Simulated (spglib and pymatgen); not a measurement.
## K$_{2}$LiLuCl$_{6}$: a form to analyse

```cif
data_Cl24K8Li4Lu4
_chemical_formula_sum 'K8 Li4 Lu4 Cl24'
_space_group_name_H-M_alt 'Fm-3m'
_space_group_IT_number 225
_space_group_name_Hall '-F 4 2 3'
_cell_length_a 10.28060
_cell_length_b 10.28060
_cell_length_c 10.28060
_cell_angle_alpha 90.000
_cell_angle_beta 90.000
_cell_angle_gamma 90.000
loop_
_atom_site_label
_atom_site_type_symbol
_atom_site_symmetry_multiplicity
_atom_site_Wyckoff_symbol
_atom_site_fract_x
_atom_site_fract_y
_atom_site_fract_z
_atom_site_occupancy
K1 K 8 c 0.25000 0.25000 0.25000 1
Li1 Li 4 b 0.50000 0.50000 0.50000 1
Lu1 Lu 4 a 0.00000 0.00000 0.00000 1
Cl1 Cl 24 e 0.00000 0.00000 0.25005 1
```

Treat the ions as point charges K +1, Li +1, Lu +3, Cl -1: what are the Madelung potentials and the lattice sum per formula unit?

Ewald energy -74.23 eV per K2LiLuCl6 (-7162 kJ/mol). Potentials: K (8c) -7.55 V, Li (4b) -12.45 V, Lu (4a) -22.23 V, Cl (24e) 9.04 V (zero of potential: the cell average). This is the point-charge term alone, without repulsion, polarisation or covalency.

Structure: Materials Project mp-1111126, relaxed with DFT. (spglib and pymatgen; tolerance 0.01 Å.)
